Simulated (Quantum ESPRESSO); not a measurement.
Quantum ESPRESSO run on NiSi₂ (I4mm, 3 atoms in the cell): self-consistent single point.

Method: PBE, PSlibrary ultrasoft (PBE) pseudopotentials (plane waves; Quantum ESPRESSO 7.5).

```
CELL_PARAMETERS angstrom
      0.00000     2.69688     2.69688
      2.69688     0.00000     2.69688
      2.69688     2.69688     0.00000
ATOMIC_POSITIONS crystal
  Si 0.25000 0.25000 0.25000
  Si 0.75000 0.75000 0.75000
  Ni 0.00927 0.00927 0.99073
```

Reference input (self-consistent single point, DFT, PBE, plane waves, PSlibrary ultrasoft (PBE) pseudopotentials): ecutwfc = 50 Ry; ecutrho = 300 Ry; occupations = smearing; smearing = gauss; degauss = 0.0073499 Ry; potentials = {Si: Si.pbe-n-rrkjus_psl.1.0.0.UPF, Ni: Ni.pbe-n-rrkjus_psl.1.0.0.UPF}; K_POINTS = automatic 7 7 7 0 0 0; conv_thr = 1e-10 Ry; mixing_beta = 0.7. This run's input differs from it in these lines:

```diff
@@ -14,4 +14,4 @@
     occupations = 'smearing'
-    smearing = 'gauss'
-    degauss = 0.0073499
+    smearing = 'mp'
+    degauss = 0.000734986
 /
@@ -29,3 +29,3 @@
 K_POINTS automatic
-7 7 7  0 0 0
+12 12 12  0 0 0
 CELL_PARAMETERS angstrom
```

Log, with long lists cut:

```
     Self-consistent Calculation

     iteration #  1     ecut=    50.00 Ry     beta= 0.70

     WARNING: integrated charge=    17.99392399, expected=    18.00000000

     total energy              =    -123.26378797 Ry
     estimated scf accuracy    <       0.36239290 Ry

     iteration #  2     ecut=    50.00 Ry     beta= 0.70

     WARNING: integrated charge=    17.99457678, expected=    18.00000000

     total energy              =    -122.52698635 Ry
     estimated scf accuracy    <       9.73292299 Ry

     iteration #  3     ecut=    50.00 Ry     beta= 0.70

     WARNING: integrated charge=    17.99963448, expected=    18.00000000

     total energy              =    -123.48949418 Ry
     estimated scf accuracy    <       0.01409941 Ry

   [... 7 blocks of this kind left out ...]

     iteration # 11     ecut=    50.00 Ry     beta= 0.70

     total energy              =    -123.49457130 Ry
     estimated scf accuracy    <          6.3E-10 Ry

     iteration # 12     ecut=    50.00 Ry     beta= 0.70
     End of self-consistent calculation

     Number of k-points >= 100: set verbosity='high' to print the bands.

     the Fermi energy is    12.1311 ev

!    total energy              =    -123.49457130 Ry
     estimated scf accuracy    <          1.4E-11 Ry
     smearing contrib. (-TS)   =      -0.00000060 Ry
     internal energy E=F+TS    =    -123.49457070 Ry

     convergence has been achieved in  12 iterations

     Forces acting on atoms (cartesian axes, Ry/au):

     atom    1 type  1   force =     0.00000000    0.00000000    0.01028745
     atom    2 type  1   force =     0.00000000   -0.00000000    0.01028745
     atom    3 type  2   force =     0.00000000    0.00000000   -0.02057491

     Total force =     0.025199     Total SCF correction =     0.000000

          total   stress  (Ry/bohr**3)                   (kbar)     P=       40.26
   0.00027760  -0.00000000  -0.00000000           40.84       -0.00       -0.00
  -0.00000000   0.00027760  -0.00000000           -0.00       40.84       -0.00
   0.00000000  -0.00000000   0.00026577            0.00       -0.00       39.10

   JOB DONE.
```

The run converged in 12 iterations. Against the reference run the free energy rises by 6.7 meV/atom, the pressure goes from 4.18 to 4.03 GPa and the largest force hardly changes (0.535 to 0.529 eV/Å). The full log also holds: “WARNING: integrated charge=    17.99392399, expected=    18.00000000”. The full log also holds: “WARNING: integrated charge=    17.99457678, expected=    18.00000000”.

The starting cell has typed, rounded lattice constants, without a prior relaxation at this level. Its lattice was rescaled by up to half a per cent. One atom was moved a little off its site on purpose. Spin polarisation is off. With a pressure of about 4 GPa the cell is away from its equilibrium volume at this level.

Cost on one core of a shared machine: roughly 60 s.
